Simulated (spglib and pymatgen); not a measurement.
**Zr7Ni10: a form to analyse**

Space group Cmce (No. 64); a = 12.3383 Å, b = 9.1245 Å, c = 9.1134 Å, α = β = γ = 90.00°

| atom | site | symmetry | x | y | z |
|---|---|---|---|---|---|
| Zr | 8d | 2.. | 0.1914 | 0.0000 | 0.0000 |
| Zr | 8f | m.. | 0.0000 | 0.1865 | 0.1865 |
| Zr | 8e | .2. | 0.2500 | 0.2490 | 0.2500 |
| Zr | 4b | 2/m.. | 0.5000 | 0.5000 | 0.5000 |
| Ni | 8f | m.. | 0.0000 | 0.3939 | 0.3945 |
| Ni | 16g | 1 | 0.1456 | 0.4930 | 0.2072 |
| Ni | 16g | 1 | 0.3547 | 0.2076 | 0.0072 |

Which reflections appear in the electron diffraction pattern down [010]?

one of each Friedel pair, out to 0.55 1/Å (kinematic intensities, thin crystal, no double diffraction; above 0.5 % of the strongest):

```
hkl     g (1/Å)  d (Å)  I (%)
------  -------  -----  -----
200       0.162  6.169    1.7
400       0.324  3.085     11
402       0.391  2.554     10
4 0 -2    0.391  2.554     10
004       0.439  2.278    100
204       0.468  2.137     34
2 0 -4    0.468  2.137     34
600       0.486  2.056     76
602       0.534  1.874     13
6 0 -2    0.534  1.874     13
404       0.546  1.833    3.2
4 0 -4    0.546  1.833    3.2
```

Structure: Materials Project mp-636525, relaxed with DFT. By spglib and pymatgen, symprec 0.01 Å.
